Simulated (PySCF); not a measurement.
Gas-phase reaction: 2 BHCl2 + 2 BH2 = B2H6 + 2 BCl2

Method: PySCF energies plus ideal-gas RRHO corrections (1 bar). S°(298 K) at PBE0/def2-TZVP differs from the NASA 1993 table for BH2 (+14 J/mol/K); whether the harmonic model or the table's entry is off was not settled. † marks an energy on the PBE0/def2-TZVP geometry and frequencies; other levels use their own. 6-31G* has spherical d functions here. Open shells (unrestricted): BH2 (multiplicity 2), BCl2 (multiplicity 2); the rest are closed-shell singlets. B3LYP is the form with VWN-RPA correlation. The harmonic model lacks anharmonicity and excited electronic states, which grow with temperature; levels with a mode under 35 cm⁻¹ are left out.

ΔH° and ΔS° at 298 K: B3LYP/6-31G* -154 kJ, -152 J/K; B3LYP/def2-TZVP† -158 kJ, -151 J/K; BLYP/def2-TZVP† -161 kJ, -151 J/K.

### Question
With the heat capacities included, give log10 K (1 bar) at 600, 800, 1200, 1600, 2500 K from B3LYP/6-31G*, B3LYP/def2-TZVP†, BLYP/def2-TZVP†.

### Answer
```tsv
T (K)	B3LYP/6-31G*	B3LYP/def2-TZVP†	BLYP/def2-TZVP†
600	5.3	5.7	6.0
800	1.9	2.1	2.4
1200	-1.5	-1.3	-1.2
1600	-3.2	-3.0	-2.9
2500	-4.9	-4.8	-4.7
```
